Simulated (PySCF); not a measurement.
Gas-phase reaction: 2 AlH + 3 Cl2 + 2 H + 2 O ⇌ 2 AlCl3.H2O

Energies from PySCF (xtb for GFN2), thermal terms from the rigid-rotor harmonic-oscillator model, ideal gas at 1 bar. † marks an energy on the PBE0/def2-TZVP geometry and frequencies; other levels use their own. 6-31G* has spherical d functions here. Open shells (unrestricted): H (multiplicity 2), O (multiplicity 3); the rest are closed-shell singlets. GFN2 has no spin-polarisation term. Spin-orbit splitting is ignored; it lowers the true energy and changes the entropy of O. B3LYP is the form with VWN-RPA correlation. Adducts (AlCl3.H2O) have no counterpoise correction, and HF, PBE, BLYP, B3LYP and PBE0 lack dispersion. AlCl3.H2O: computed as isolated molecules; such fragments, hydroxides, amides, oligomers or adducts are transient or little studied in the gas.

```tsv
level	ΔH°(298 K), kJ
B3LYP/6-31G*	-3175
GFN2-xTB	?
HF/def2-TZVP†	-2763
PBE/def2-TZVP†	?
PBE0/def2-QZVP†	?
PBE0/def2-SVP†	-3340
r2SCAN/def2-TZVP†	-3344
LDA/def2-TZVP†	?
```

### Question
Fill in the missing entries.

### Answer

- GFN2-xTB, ΔH°(298 K), kJ: -3902
- PBE/def2-TZVP†, ΔH°(298 K), kJ: -3210
- PBE0/def2-QZVP†, ΔH°(298 K), kJ: -3246
- LDA/def2-TZVP†, ΔH°(298 K), kJ: -3571
